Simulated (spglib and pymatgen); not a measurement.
# Y2Ga3Cu: a form to analyse

A powder of Y2Ga3Cu is trigonal.

Simulated powder pattern, Cu Kα, λ = 1.54184 Å (kinematic, ideal powder, no thermal factors, no anomalous dispersion; the 18 strongest lines at most, above 1 %, up to 2θ = 90°):

```csv
2θ (°),I/Imax (%)
24.45,2.9
26.72,6.8
34.31,100
41.68,68
44.45,14
48.91,2.6
50.11,6.9
55.05,25
56.15,2.2
62.57,4.8
67.16,17
69.19,6.0
71.36,23
76.08,11
78.02,4.8
79.25,2.1
83.76,2.8
84.14,3.5
```

Q: Index the lines and give the lattice centring and cell parameters.

A: Centring P, a = b = 4.334 Å, c = 7.282 Å, α = β = 90.00°, γ = 120.00°. Lines: 24.45° (0002), 26.72° (1 0 -1 1)+(0 1 -1 1), 34.31° (1 0 -1 2)+(0 1 -1 2), 41.68° (1 1 -2 0), 44.45° (0 1 -1 3)+(1 0 -1 3), 48.91° (1 1 -2 2), 50.11° (0004), 55.05° (0 2 -2 2)+(2 0 -2 2), 56.15° (0 1 -1 4)+(1 0 -1 4), 62.57° (2 0 -2 3)+(0 2 -2 3), 67.16° (1 1 -2 4), 69.19° (1 0 -1 5)+(0 1 -1 5), 71.36° (2 1 -3 2)+(1 2 -3 2), 76.08° (3 0 -3 0), 78.02° (1 2 -3 3)+(2 1 -3 3), 79.25° (1 1 -2 5), 83.76° (1 0 -1 6)+(0 1 -1 6), 84.14° (0 2 -2 5)+(2 0 -2 5). The structure behind the pattern has space group P3m1 (No. 156); the lines alone need not fix it.

The structure is the DFT-relaxed one (GGA, GGA+U or r2SCAN) of Materials Project entry mp-1216081. (spglib and pymatgen; tolerance 0.01 Å.)
